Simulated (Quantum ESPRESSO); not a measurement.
Output of a Quantum ESPRESSO run (abridged):

```
     Message from routine setup:
     using ibrav=0 with symmetry is DISCOURAGED, use correct ibrav instead
     G-vector sticks info
     --------------------
     sticks:   dense  smooth     PW     G-vecs:    dense   smooth      PW
     Sum         623     311    129                 9861     3463     959

     bravais-lattice index     =            0
     lattice parameter (alat)  =       5.0772  a.u.
     unit-cell volume          =     100.7503 (a.u.)^3
     number of atoms/cell      =            1
     number of atomic types    =            1
     number of electrons       =        14.00
     number of Kohn-Sham states=           11
     kinetic-energy cutoff     =      40.0000  Ry
     charge density cutoff     =     320.0000  Ry
     scf convergence threshold =      1.0E-10
     mixing beta               =       0.7000
     number of iterations used =            8  plain     mixing
     Exchange-correlation= SLA  PW   PBE  PBE
                           (   1   4   3   4   0   0   0)

     crystal axes: (cart. coord. in units of alat)
               a(1) = (  -0.577350   0.577350   0.577350 )
               a(2) = (   0.577350  -0.577350   0.577350 )
               a(3) = (   0.577350   0.577350  -0.577350 )

     reciprocal axes: (cart. coord. in units 2 pi/alat)
               b(1) = (  0.000000  0.866025  0.866025 )
               b(2) = (  0.866025  0.000000  0.866025 )
               b(3) = (  0.866025  0.866025  0.000000 )

     ./mo_pbe_v1.uspp.F.UPF
     Pseudo is Ultrasoft + core correction, Zval = 14.0
     Using radial grid of  889 points,  6 beta functions with:
     Q(r) pseudized with  6 coefficients,  rinner =    1.000   1.000   1.000
                                                       1.000   1.000

     atomic species   valence    mass     pseudopotential
     Mo               14.00    95.95000     Mo( 1.00)

     48 Sym. Ops., with inversion, found

   Cartesian axes

     site n.     atom                  positions (alat units)
         1        Mo     tau(   1) = (   0.0000000   0.0000000   0.0000000  )

     number of k points=    47  Fermi-Dirac smearing, width (Ry)=  0.0073
                       cart. coord. in units 2pi/alat
        k(    1) = (   0.0000000   0.0000000   0.0000000), wk =   0.0020000
        k(    2) = (   0.0866025   0.0866025   0.0000000), wk =   0.0240000
        k(    3) = (   0.1732051   0.1732051   0.0000000), wk =   0.0240000
   [... 44 lines left out ...]

     Dense  grid:     9861 G-vectors     FFT dimensions: (  30,  30,  30)

     Smooth grid:     3463 G-vectors     FFT dimensions: (  24,  24,  24)

     Initial potential from superposition of free atoms

     starting charge      13.9989, renormalised to      14.0000

     Self-consistent Calculation

     iteration #  1     ecut=    40.00 Ry     beta= 0.70
     Davidson diagonalization with overlap
     ethr =  1.00E-02,  avg # of iterations =  3.2

     Threshold (ethr) on eigenvalues was too large:
     Diagonalizing with lowered threshold

     Davidson diagonalization with overlap
     ethr =  2.48E-04,  avg # of iterations =  2.4

     total energy              =    -139.32562020 Ry
     estimated scf accuracy    <       0.03664497 Ry

     iteration #  2     ecut=    40.00 Ry     beta= 0.70
     Davidson diagonalization with overlap
     ethr =  2.62E-04,  avg # of iterations =  2.0

     total energy              =    -139.33533909 Ry
     estimated scf accuracy    <       0.00375415 Ry

     iteration #  3     ecut=    40.00 Ry     beta= 0.70
     Davidson diagonalization with overlap
     ethr =  2.68E-05,  avg # of iterations =  2.3

     total energy              =    -139.33593217 Ry
     estimated scf accuracy    <       0.00008543 Ry

   [... 3 blocks of this kind left out ...]

     iteration #  7     ecut=    40.00 Ry     beta= 0.70
     Davidson diagonalization with overlap
     ethr =  7.68E-12,  avg # of iterations =  2.5

     total energy              =    -139.33594400 Ry
     estimated scf accuracy    <          5.9E-10 Ry

     iteration #  8     ecut=    40.00 Ry     beta= 0.70
     Davidson diagonalization with overlap
     ethr =  4.22E-12,  avg # of iterations =  1.4

     End of self-consistent calculation

          k = 0.0000 0.0000 0.0000 (   429 PWs)   bands (ev):

   -38.7562 -11.9011 -11.9011 -11.9011  15.1679  21.1007  21.1007  21.1007
    24.2952  24.2952  37.3647

          k = 0.0866 0.0866 0.0000 (   425 PWs)   bands (ev):

   -38.7266 -12.0666 -11.9517 -11.9025  15.6220  20.8416  21.0449  21.5393
    23.9472  24.3034  37.6930

   [... 45 blocks of this kind left out ...]

     the Fermi energy is    22.6448 ev

!    total energy              =    -139.33594400 Ry
     estimated scf accuracy    <          7.3E-11 Ry
     smearing contrib. (-TS)   =      -0.00205640 Ry
     internal energy E=F+TS    =    -139.33388760 Ry

     The total energy is F=E-TS. E is the sum of the following terms:
     one-electron contribution =     -15.25483716 Ry
     hartree contribution      =      17.01585166 Ry
     xc contribution           =     -19.42761966 Ry
     ewald contribution        =    -121.66728244 Ry

     convergence has been achieved in   8 iterations

     Forces acting on atoms (cartesian axes, Ry/au):

     atom    1 type  1   force =     0.00000000    0.00000000    0.00000000

     Total force =     0.000000     Total SCF correction =     0.000000

          total   stress  (Ry/bohr**3)                   (kbar)     P=      153.51
   0.00104351   0.00000000   0.00000000          153.51        0.00        0.00
   0.00000000   0.00104351   0.00000000            0.00      153.51        0.00
   0.00000000   0.00000000   0.00104351            0.00        0.00      153.51

   JOB DONE.
```

### Question
Write an input that gives this output.

### Answer
Other spellings and defaults could give the same log, and not every line can be read from it. The input that was run (DFT, PBE, plane waves, GBRV 1.5 ultrasoft (PBE) pseudopotentials):

```fortran
&control
    calculation = 'scf'
    outdir = './tmp'
    pseudo_dir = './'
    tprnfor = .true.
    tstress = .true.
/
&system
    ibrav = 0
    nat = 1
    ntyp = 1
    ecutwfc = 40
    ecutrho = 320
    occupations = 'smearing'
    smearing = 'fd'
    degauss = 0.0073499
/
&electrons
    conv_thr = 1.0d-10
/
ATOMIC_SPECIES
Mo    95.9500  mo_pbe_v1.uspp.F.UPF
ATOMIC_POSITIONS bohr
Mo    0.0000000000    0.0000000000    0.0000000000
K_POINTS automatic
10 10 10  0 0 0
CELL_PARAMETERS angstrom
  -1.5511840000     1.5511840000     1.5511840000
   1.5511840000    -1.5511840000     1.5511840000
   1.5511840000     1.5511840000    -1.5511840000
```

The starting cell comes from a database of computed structures (which also holds hypothetical and non-ambient phases and stackings), without a prior relaxation at this level. Its lattice was rescaled by a random factor within 2.5 % of one. Spin polarisation is off. With a pressure of about 15 GPa the cell is away from its equilibrium volume at this level.
